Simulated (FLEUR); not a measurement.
## Magnetic state of AlNi3 from several starts

Aim: find out whether AlNi3 carries moments, and which collinear order costs least.

Main program and level: FLEUR MaX-R8.1; PBE; all-electron FLAPW, Dirac cores, scalar-relativistic bands.

Report form: the programs' logs are mostly left out.

**1. The structure**

The structure is cubic, space group Pm-3m (No. 221). The conventional cell has a = 3.523 Å, b = 3.523 Å, c = 3.523 Å, α = 90.00°, β = 90.00°, γ = 90.00°. Nearest to Al lie 12 Ni at 2.49 Å. Ni has 4 Al at 2.49 Å and 8 Ni at 2.49 Å nearest. Farther neighbours are not listed.

Coordinates:

```xyz
4
Lattice="3.5231 0.0000 0.0000 0.0000 3.5231 0.0000 0.0000 0.0000 3.5231" Properties=species:S:1:pos:R:3 pbc="T T T"
Al    0.0000    0.0000    0.0000
Ni    0.0000    1.7615    1.7615
Ni    1.7615    0.0000    1.7615
Ni    1.7615    1.7615    0.0000
```

The cell comes from a database of computed structures and need not be the stable phase.

**2. Start 1: ferro +++**

The parallel start is the test of whether parallel moments hold.

inpgen writes inp.xml from crystal.txt; cutoffs, mixing, functional, smearing and local orbitals are then set in the file. The k list default-1 (kpts.xml, not shown) is a Γ-centred 10×10×10 mesh; where the ranks do not divide the number of points, some are split in two of half the weight.

Input file inp.xml:

```
<?xml version="1.0" encoding="UTF-8" standalone="no"?>
<fleurInput fleurInputVersion="0.39">
   <comment>
      AlNi3
   </comment>
   <calculationSetup>
      <cutoffs Kmax="4.14" Gmax="12.4" GmaxXC="12.4" numbands="0"/>
      <scfLoop itmax="90" minDistance="0.00002" maxIterBroyd="15" imix="Anderson" alpha="0.05" precondParam="0.0" spinf="2.0" sdNocoIR="T"/>
      <coreElectrons ctail="T" frcor="F" kcrel="0" coretail_lmax="0"/>
      <xcFunctional name="pbe" relativisticCorrections="F"/>
      <magnetism jspins="2"/>
      <soc l_soc="F" theta="0.0" phi="0.0" spav="F"/>
      <expertModes spex="0" secvar="F"/>
      <geometryOptimization l_f="F" forcealpha="1.0" forcemix="BFGS" epsdisp="0.00001" epsforce="0.00001"/>
      <ldaU l_linMix="F" mixParam="0.05" spinf="1.0"/>
   </calculationSetup>
   <cell>
      <bzIntegration valenceElectrons="57.0" mode="hist" fermiSmearingEnergy="0.00183747">
         <kPointListSelection listName="default-1"/>
         <xi:include xmlns:xi="http://www.w3.org/2001/XInclude" href="kpts.xml"> </xi:include>
      </bzIntegration>
      <xi:include xmlns:xi="http://www.w3.org/2001/XInclude" href="sym.xml"> </xi:include>
      <bulkLattice scale="1.0">
         <bravaisMatrix>
            <row-1>    6.6576085554405022     0.0000000000000000     0.0000000000000000</row-1>
            <row-2>    0.0000000000000000     6.6576085554405022     0.0000000000000000</row-2>
            <row-3>    0.0000000000000000     0.0000000000000000     6.6576085554405022</row-3>
         </bravaisMatrix>
      </bulkLattice>
   </cell>
   <atomSpecies>
      <species name="Aluminum (Al)" element="Al" atomicNumber="13">
         <mtSphere radius="1.81" gridPoints="599" logIncrement="0.019"/>
         <atomicCutoffs lmax="8" lnonsphr="6"/>
         <electronConfig flipSpins="F">
            <coreConfig>(1s1/2) (2s1/2) (2p1/2) (2p3/2)</coreConfig>
            <valenceConfig>(3s1/2) (3p1/2) (3p3/2)</valenceConfig>
            <stateOccupation state="(3p1/2)" spinUp="0.166667" spinDown="0.166667"/>
            <stateOccupation state="(3p3/2)" spinUp="0.333333" spinDown="0.333333"/>
         </electronConfig>
         <energyParameters s="3" p="3" d="3" f="4"/>
      </species>
      <species name="Nickel (Ni1.001" element="Ni" atomicNumber="28">
         <mtSphere radius="2.29" gridPoints="757" logIncrement="0.016"/>
         <atomicCutoffs lmax="8" lnonsphr="6"/>
         <electronConfig flipSpins="F">
            <coreConfig>(1s1/2) (2s1/2) (2p1/2) (2p3/2)</coreConfig>
            <valenceConfig>(3s1/2) (3p1/2) (3p3/2) (4s1/2) (3d3/2) (3d5/2)</valenceConfig>
            <stateOccupation state="(3d3/2)" spinUp="1.6" spinDown="1.6"/>
            <stateOccupation state="(3d5/2)" spinUp="2.9005" spinDown="1.8995"/>
         </electronConfig>
         <energyParameters s="4" p="4" d="3" f="4"/>
         <lo type="SCLO" l="0" n="3" eDeriv="0"/>
         <lo type="SCLO" l="1" n="3" eDeriv="0"/>
      </species>
   </atomSpecies>
   <atomGroups>
      <atomGroup species="Aluminum (Al)">
         <relPos label="                   1">.0000000000 .0000000000 .0000000000</relPos>
         <force calculate="T" relaxXYZ="TTT"/>
      </atomGroup>
      <atomGroup species="Nickel (Ni1.001">
         <relPos label="                   2">.0000000000 1.000/2.000 1.000/2.000</relPos>
         <relPos label="                   3">1.000/2.000 .0000000000 1.000/2.000</relPos>
         <relPos label="                   4">1.000/2.000 1.000/2.000 .0000000000</relPos>
         <force calculate="T" relaxXYZ="TTT"/>
      </atomGroup>
   </atomGroups>
   <output dos="F" band="F" slice="F">
      <bandDOS minEnergy="-.5*Htr" maxEnergy="0.5*Htr" sigma="0.015" storeEVData="T"/>
      <plotting iplot="0" polar="F">
         <plot TwoD="T" vec1="  1.0  0.0  0.0" vec2="  0.0  1.0  0.0" vec3="  0.0  0.0  1.0" zero="  0.0  0.0  0.0" file="plot"/>
      </plotting>
      <moessbauerParams electricFieldGradient="F" isomerShift="F" coreHyperfine="F" valenceHyperfine="F"/>
   </output>
</fleurInput>
```

Input file crystal.txt:

```
AlNi3
&input film=F cartesian=F /
3.52305472670  0.00000000000  0.00000000000
0.00000000000  3.52305472670  0.00000000000
0.00000000000  0.00000000000  3.52305472670
1.8897261246
1.0 1.0 1.0

4
13 0.00000000000  0.00000000000  0.00000000000
28 0.00000000000  0.50000000000  0.50000000000 : 1.001
28 0.50000000000  0.00000000000  0.50000000000 : 1.001
28 0.50000000000  0.50000000000  0.00000000000 : 1.001

&kpt div1=10 div2=10 div3=10 gamma=T /
```

On the command line:

```console
OMP_NUM_THREADS=1 inpgen -f crystal.txt > inpgen.log  # inp.xml is then edited as shown
OMP_NUM_THREADS=1 mpirun -n 4 fleur_MPI > fleur.log
```

The job ended after 35 s (4 MPI ranks of AMD EPYC 9R14 (Zen 4), shared host; peak memory 0.25 GiB; 2.3 min of CPU time).

Spin moment in the muffin-tin sphere by atom:

```
atom  spin moment in the muffin-tin sphere (μB)
 Al1                                     -0.008
 Ni2                                      0.253
 Ni3                                      0.253
 Ni4                                      0.253
```

This step gave:

* free energy: -130761.1860 eV
* program's band gap on this mesh (in a metal only a level spacing): 0.003878 eV
* magnetization: 0.6909 μB
* final state: ferromagnetic

After 25 cycles the largest moment stands at 0.253 μB.

**3. Start 2: antiferro q=(1/2,1/2,1/2) +-+-+-**

An opposed order shows whether neighbours prefer unlike signs.

This order needs a doubled cell of 8 atoms. The mesh is halved along the doubled vector, so that both cells sample the same points. The k list default-1 (kpts.xml, not shown) is a Γ-centred 5×10×10 mesh.

Edit inp.xml of step 2 so:

```diff
@@ -17,3 +17,3 @@
    <cell>
-      <bzIntegration valenceElectrons="57.0" mode="hist" fermiSmearingEnergy="0.00183747">
+      <bzIntegration valenceElectrons="114.0" mode="hist" fermiSmearingEnergy="0.00183747">
          <kPointListSelection listName="default-1"/>
@@ -24,5 +24,5 @@
          <bravaisMatrix>
-            <row-1>    6.6576085554405022     0.0000000000000000     0.0000000000000000</row-1>
-            <row-2>    0.0000000000000000     6.6576085554405022     0.0000000000000000</row-2>
-            <row-3>    0.0000000000000000     0.0000000000000000     6.6576085554405022</row-3>
+            <row-1>   13.3152171108810045     0.0000000000000000     0.0000000000000000</row-1>
+            <row-2>    6.6576085554405022     6.6576085554405022     0.0000000000000000</row-2>
+            <row-3>    6.6576085554405022     0.0000000000000000     6.6576085554405022</row-3>
          </bravaisMatrix>
@@ -55,2 +55,15 @@
       </species>
+      <species name="Nickel (Ni-1.001" element="Ni" atomicNumber="28">
+         <mtSphere radius="2.29" gridPoints="757" logIncrement="0.016"/>
+         <atomicCutoffs lmax="8" lnonsphr="6"/>
+         <electronConfig flipSpins="F">
+            <coreConfig>(1s1/2) (2s1/2) (2p1/2) (2p3/2)</coreConfig>
+            <valenceConfig>(3s1/2) (3p1/2) (3p3/2) (4s1/2) (3d3/2) (3d5/2)</valenceConfig>
+            <stateOccupation state="(3d3/2)" spinUp="1.6" spinDown="1.6"/>
+            <stateOccupation state="(3d5/2)" spinUp="1.8995" spinDown="2.9005"/>
+         </electronConfig>
+         <energyParameters s="4" p="4" d="3" f="4"/>
+         <lo type="SCLO" l="0" n="3" eDeriv="0"/>
+         <lo type="SCLO" l="1" n="3" eDeriv="0"/>
+      </species>
    </atomSpecies>
@@ -61,6 +74,22 @@
       </atomGroup>
+      <atomGroup species="Aluminum (Al)">
+         <relPos label="                   2">1.000/2.000 .0000000000 .0000000000</relPos>
+         <force calculate="T" relaxXYZ="TTT"/>
+      </atomGroup>
       <atomGroup species="Nickel (Ni1.001">
-         <relPos label="                   2">.0000000000 1.000/2.000 1.000/2.000</relPos>
-         <relPos label="                   3">1.000/2.000 .0000000000 1.000/2.000</relPos>
-         <relPos label="                   4">1.000/2.000 1.000/2.000 .0000000000</relPos>
+         <relPos label="                   3">1.000/2.000 1.000/2.000 1.000/2.000</relPos>
+         <force calculate="T" relaxXYZ="TTT"/>
+      </atomGroup>
+      <atomGroup species="Nickel (Ni-1.001">
+         <relPos label="                   4">.0000000000 1.000/2.000 1.000/2.000</relPos>
+         <force calculate="T" relaxXYZ="TTT"/>
+      </atomGroup>
+      <atomGroup species="Nickel (Ni1.001">
+         <relPos label="                   5">.0000000000 .0000000000 1.000/2.000</relPos>
+         <relPos label="                   7">.0000000000 1.000/2.000 .0000000000</relPos>
+         <force calculate="T" relaxXYZ="TTT"/>
+      </atomGroup>
+      <atomGroup species="Nickel (Ni-1.001">
+         <relPos label="                   6">1.000/2.000 .0000000000 1.000/2.000</relPos>
+         <relPos label="                   8">1.000/2.000 1.000/2.000 .0000000000</relPos>
          <force calculate="T" relaxXYZ="TTT"/>
```

Input file crystal.txt:

```
AlNi3
&input film=F cartesian=F /
7.04610945340  0.00000000000  0.00000000000
3.52305472670  3.52305472670  0.00000000000
3.52305472670  0.00000000000  3.52305472670
1.8897261246
1.0 1.0 1.0

8
13 0.00000000000  0.00000000000  0.00000000000
13 0.50000000000  0.00000000000  0.00000000000
28 0.50000000000  0.50000000000  0.50000000000 : 1.001
28 0.00000000000  0.50000000000  0.50000000000 : -1.001
28 0.00000000000  0.00000000000  0.50000000000 : 1.001
28 0.50000000000  0.00000000000  0.50000000000 : -1.001
28 0.00000000000  0.50000000000  0.00000000000 : 1.001
28 0.50000000000  0.50000000000  0.00000000000 : -1.001

&kpt div1=5 div2=10 div3=10 gamma=T /
```

The job ended after 9.3 min (4 MPI ranks; peak memory 0.72 GiB).

The spin moment in the muffin-tin sphere vanishes on all atoms.

Numbers from this step:

```
free energy                                                       : -261522.3528 eV
program's band gap on this mesh (in a metal only a level spacing) : 2.45e-8 eV
final state                                                       : non-magnetic
```

It lies 3.20 meV a seeded atom over the first start.

**4. Run 3 (antiferro q=(0,0,1/2) +-+-+-)**

Another pattern of signs weighs the neighbour shells otherwise.

The cell is doubled to 8 atoms to hold this order. The mesh is halved along the doubled vector, so that both cells sample the same points. The k list default-1 (kpts.xml, not shown) is a Γ-centred 10×10×5 mesh.

Edit inp.xml of step 3 so:

```diff
@@ -24,5 +24,5 @@
          <bravaisMatrix>
-            <row-1>   13.3152171108810045     0.0000000000000000     0.0000000000000000</row-1>
-            <row-2>    6.6576085554405022     6.6576085554405022     0.0000000000000000</row-2>
-            <row-3>    6.6576085554405022     0.0000000000000000     6.6576085554405022</row-3>
+            <row-1>    6.6576085554405022     0.0000000000000000     0.0000000000000000</row-1>
+            <row-2>    0.0000000000000000     6.6576085554405022     0.0000000000000000</row-2>
+            <row-3>    0.0000000000000000     0.0000000000000000    13.3152171108810045</row-3>
          </bravaisMatrix>
@@ -75,3 +75,3 @@
       <atomGroup species="Aluminum (Al)">
-         <relPos label="                   2">1.000/2.000 .0000000000 .0000000000</relPos>
+         <relPos label="                   2">.0000000000 .0000000000 1.000/2.000</relPos>
          <force calculate="T" relaxXYZ="TTT"/>
@@ -79,3 +79,4 @@
       <atomGroup species="Nickel (Ni1.001">
-         <relPos label="                   3">1.000/2.000 1.000/2.000 1.000/2.000</relPos>
+         <relPos label="                   3">.0000000000 1.000/2.000 1.000/4.000</relPos>
+         <relPos label="                   5">1.000/2.000 .0000000000 1.000/4.000</relPos>
          <force calculate="T" relaxXYZ="TTT"/>
@@ -83,3 +84,4 @@
       <atomGroup species="Nickel (Ni-1.001">
-         <relPos label="                   4">.0000000000 1.000/2.000 1.000/2.000</relPos>
+         <relPos label="                   4">.0000000000 1.000/2.000 -1.000/4.000</relPos>
+         <relPos label="                   6">1.000/2.000 .0000000000 -1.000/4.000</relPos>
          <force calculate="T" relaxXYZ="TTT"/>
@@ -87,4 +89,3 @@
       <atomGroup species="Nickel (Ni1.001">
-         <relPos label="                   5">.0000000000 .0000000000 1.000/2.000</relPos>
-         <relPos label="                   7">.0000000000 1.000/2.000 .0000000000</relPos>
+         <relPos label="                   7">1.000/2.000 1.000/2.000 .0000000000</relPos>
          <force calculate="T" relaxXYZ="TTT"/>
@@ -92,4 +93,3 @@
       <atomGroup species="Nickel (Ni-1.001">
-         <relPos label="                   6">1.000/2.000 .0000000000 1.000/2.000</relPos>
-         <relPos label="                   8">1.000/2.000 1.000/2.000 .0000000000</relPos>
+         <relPos label="                   8">1.000/2.000 1.000/2.000 1.000/2.000</relPos>
          <force calculate="T" relaxXYZ="TTT"/>
```

Input file crystal.txt:

```
AlNi3
&input film=F cartesian=F /
3.52305472670  0.00000000000  0.00000000000
0.00000000000  3.52305472670  0.00000000000
0.00000000000  0.00000000000  7.04610945340
1.8897261246
1.0 1.0 1.0

8
13 0.00000000000  0.00000000000  0.00000000000
13 0.00000000000  0.00000000000  0.50000000000
28 0.00000000000  0.50000000000  0.25000000000 : 1.001
28 0.00000000000  0.50000000000  0.75000000000 : -1.001
28 0.50000000000  0.00000000000  0.25000000000 : 1.001
28 0.50000000000  0.00000000000  0.75000000000 : -1.001
28 0.50000000000  0.50000000000  0.00000000000 : 1.001
28 0.50000000000  0.50000000000  0.50000000000 : -1.001

&kpt div1=10 div2=10 div3=5 gamma=T /
```

It took 7.2 min on 4 MPI ranks; peak memory 0.6 GiB.

The spin moment in the muffin-tin sphere vanishes on all atoms.

This step gave:

| Quantity | Value |
| --- | --- |
| free energy | -261522.3528 eV |
| program's band gap on this mesh (in a metal only a level spacing) | 6.86e-8 eV |
| final state | non-magnetic |

It lies 3.20 meV a seeded atom over the first start.

**5. Run 4 (ferri ++-)**

The k list default-1 (kpts.xml, not shown) is a Γ-centred 10×10×10 mesh.

Edit inp.xml of step 4 so:

```diff
@@ -17,3 +17,3 @@
    <cell>
-      <bzIntegration valenceElectrons="114.0" mode="hist" fermiSmearingEnergy="0.00183747">
+      <bzIntegration valenceElectrons="57.0" mode="hist" fermiSmearingEnergy="0.00183747">
          <kPointListSelection listName="default-1"/>
@@ -26,3 +26,3 @@
             <row-2>    0.0000000000000000     6.6576085554405022     0.0000000000000000</row-2>
-            <row-3>    0.0000000000000000     0.0000000000000000    13.3152171108810045</row-3>
+            <row-3>    0.0000000000000000     0.0000000000000000     6.6576085554405022</row-3>
          </bravaisMatrix>
@@ -74,9 +74,5 @@
       </atomGroup>
-      <atomGroup species="Aluminum (Al)">
-         <relPos label="                   2">.0000000000 .0000000000 1.000/2.000</relPos>
-         <force calculate="T" relaxXYZ="TTT"/>
-      </atomGroup>
       <atomGroup species="Nickel (Ni1.001">
-         <relPos label="                   3">.0000000000 1.000/2.000 1.000/4.000</relPos>
-         <relPos label="                   5">1.000/2.000 .0000000000 1.000/4.000</relPos>
+         <relPos label="                   2">.0000000000 1.000/2.000 1.000/2.000</relPos>
+         <relPos label="                   3">1.000/2.000 .0000000000 1.000/2.000</relPos>
          <force calculate="T" relaxXYZ="TTT"/>
@@ -84,12 +80,3 @@
       <atomGroup species="Nickel (Ni-1.001">
-         <relPos label="                   4">.0000000000 1.000/2.000 -1.000/4.000</relPos>
-         <relPos label="                   6">1.000/2.000 .0000000000 -1.000/4.000</relPos>
-         <force calculate="T" relaxXYZ="TTT"/>
-      </atomGroup>
-      <atomGroup species="Nickel (Ni1.001">
-         <relPos label="                   7">1.000/2.000 1.000/2.000 .0000000000</relPos>
-         <force calculate="T" relaxXYZ="TTT"/>
-      </atomGroup>
-      <atomGroup species="Nickel (Ni-1.001">
-         <relPos label="                   8">1.000/2.000 1.000/2.000 1.000/2.000</relPos>
+         <relPos label="                   4">1.000/2.000 1.000/2.000 .0000000000</relPos>
          <force calculate="T" relaxXYZ="TTT"/>
```

Input file crystal.txt:

```
AlNi3
&input film=F cartesian=F /
3.52305472670  0.00000000000  0.00000000000
0.00000000000  3.52305472670  0.00000000000
0.00000000000  0.00000000000  3.52305472670
1.8897261246
1.0 1.0 1.0

4
13 0.00000000000  0.00000000000  0.00000000000
28 0.00000000000  0.50000000000  0.50000000000 : 1.001
28 0.50000000000  0.00000000000  0.50000000000 : 1.001
28 0.50000000000  0.50000000000  0.00000000000 : -1.001

&kpt div1=10 div2=10 div3=10 gamma=T /
```

It took 92 s on 4 MPI ranks; peak memory 0.32 GiB.

Numbers from this step:

* free energy: -130761.1860 eV
* program's band gap on this mesh (in a metal only a level spacing): 2.75e-8 eV
* magnetization: 0.6909 μB
* final state: ferromagnetic
* largest moment: 0.2528 μB

The typed pattern was not kept: a seeded moment turned or collapsed.

It lies level with the first start, and its largest moment is 0.253 μB against 0.253 μB.

(Continued in part 2 of 2.)

[Logs and program files are shortened in this print: banners, set-up blocks, solver, clock and traceback lines can be left out without a mark of their own.]

[Logs are printed without paths, hosts, clocks, repeated set-up lines and the standing remarks that a program may print on its own settings, such as how far it seeks lower states.]

[Hosts, paths, dates, database ids (printed as entryN), source tags and the programs' standing remarks are cut or masked in the printed files.]

[Where a cell is said to come from a database of computed structures, the database is the Materials Project.]
